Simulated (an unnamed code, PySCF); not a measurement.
Reaction (SMILES): O=CC=O -> O=[C]C=O + H atom (the C-H bond at the site shown breaks; other sites are not compared here)
Geometries: B3LYP-D3(BJ)/def2-TZVP minima from the unnamed code, one conformer each, not searched for the lowest. Unstable Hartree-Fock reference: O=CC=O.

Property: bond dissociation energy (enthalpy at 298 K, with B3LYP-D3(BJ) rigid-rotor harmonic-oscillator terms from PySCF), in kcal/mol. Valence correlation only, unless marked. Open shells are spin-unrestricted. Spin-orbit coupling is left out. No relativistic terms. CBS(X,Y): correlation extrapolated as X^-3; Hartree-Fock from the larger set. The bracket is a focal-point correction in the basis named.

```
level                                                                 program  bond dissociation energy (kcal/mol)
-------------------------------------------------------------  --------------  -----------------------------------
PBE-D4/def2-TZVPD                                             unnamed + dftd4                                 75.5
PBE0/6-31G*                                                           unnamed                           (withheld)
PBE0-D3(BJ)/def2-TZVPD                                        unnamed + dftd3                                 79.0
BHLYP-D4/def2-TZVPD                                           unnamed + dftd4                                 83.5
r2SCANh/def2-TZVPD                                                    unnamed                           (withheld)
B2PLYP-D3(BJ)/def2-TZVPD                                      unnamed + dftd3                                 82.8
SCS-MP2/STO-3G                                                        unnamed                                111.1
SCS-MP2/6-31G*                                                        unnamed                                 90.1
RI-MP2/CBS(aug-cc-pVTZ,aug-cc-pVQZ)+[CCSD(T)-MP2]/aug-cc-pVTZ         unnamed                                 89.1
```

Question: Fill in the missing entries.

Answer: 
- PBE0/6-31G*, bond dissociation energy (kcal/mol): 81.1
- r2SCANh/def2-TZVPD, bond dissociation energy (kcal/mol): 77.6
